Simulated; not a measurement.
All values below come from frozen-core CCSD(T)/cc-pVTZ // B3LYP-D3(BJ)/def2-TZVP.

Input for the program:
```yaml
crystal:
  periodic: [false, false, false]
  atoms:
    - { symbol: B, position_ang: [-1.416706, -0.917789, -0.220286] }
    - { symbol: B, position_ang: [-0.153327, 0.150227, 0.042845] }
    - { symbol: C, position_ang: [1.327326, -0.402235, -0.124981] }
    - { symbol: N, position_ang: [-0.330422, 1.493093, 0.398534] }
    - { symbol: H, position_ang: [-1.884881, -1.101715, -1.306923] }
    - { symbol: H, position_ang: [-1.862566, -1.6094, 0.649612] }
    - { symbol: H, position_ang: [1.514193, -1.25117, 0.539585] }
    - { symbol: H, position_ang: [2.088713, 0.356315, 0.083159] }
    - { symbol: H, position_ang: [1.49712, -0.772437, -1.14074] }
    - { symbol: H, position_ang: [-1.22447, 1.935931, 0.526755] }
    - { symbol: H, position_ang: [0.445021, 2.119179, 0.552442] }
basis:
  gaussian: { orbitals: cc-pVTZ }
correlation:
  method: ccsd_t
```

Output:

```
Functional definition: HF
1226 factors; integrals over basis functions are off by at most 1.2e-3 eV
mean field evaluation 1: about -3964.5570 eV, gradient 3.8e1 eV
mean field evaluation 2: about -3964.5576 eV, gradient 3.8e1 eV
mean field evaluation 4: about -3968.2178 eV, gradient 3.6e0 eV
mean field evaluation 8: about -3968.2682 eV, gradient 2.2e-4 eV
mean field evaluation 16: about -3968.2686 eV, gradient 1.9e-1 eV
mean field -3968.26815249 eV, -145.8311648151 hartree, gradient 3.8e-6 eV, S^2 0.000000; 0 other end points of the search recorded, 0 dependent functions left out
4 core orbitals not correlated
reference -3968.26815249 eV, -145.8311648151 hartree; 11, 11 occupied and 203, 203 virtual orbitals, 1226 factors
second order -16.15403545 eV of doubles, -0.00000000 eV of singles
cycle   1  -16.91437663 eV  change   -7.6e-1 eV  update   8.2e-2
cycle   2  -17.33132798 eV  change   -4.2e-1 eV  update   2.4e-2
cycle   3  -17.39996405 eV  change   -6.9e-2 eV  update   1.2e-2
cycle   4  -17.39295179 eV  change    7.0e-3 eV  update   3.6e-3
cycle   5  -17.39307918 eV  change   -1.3e-4 eV  update   1.7e-3
cycle   6  -17.39297269 eV  change    1.1e-4 eV  update   5.6e-4
cycle   7  -17.39283006 eV  change    1.4e-4 eV  update   2.1e-4
cycle   8  -17.39288283 eV  change   -5.3e-5 eV  update   1.1e-4
cycle   9  -17.39289720 eV  change   -1.4e-5 eV  update   5.2e-5
cycle  10  -17.39286874 eV  change    2.8e-5 eV  update   2.1e-5
cycle  11  -17.39288497 eV  change   -1.6e-5 eV  update   8.1e-6
perturbative correction -0.64434709 eV, -0.0236793189 hartree
Total energy: -3986.30538455 eV, -146.4940208674 hartree
```

Cost: about 2.3 core-minutes (a rough figure).
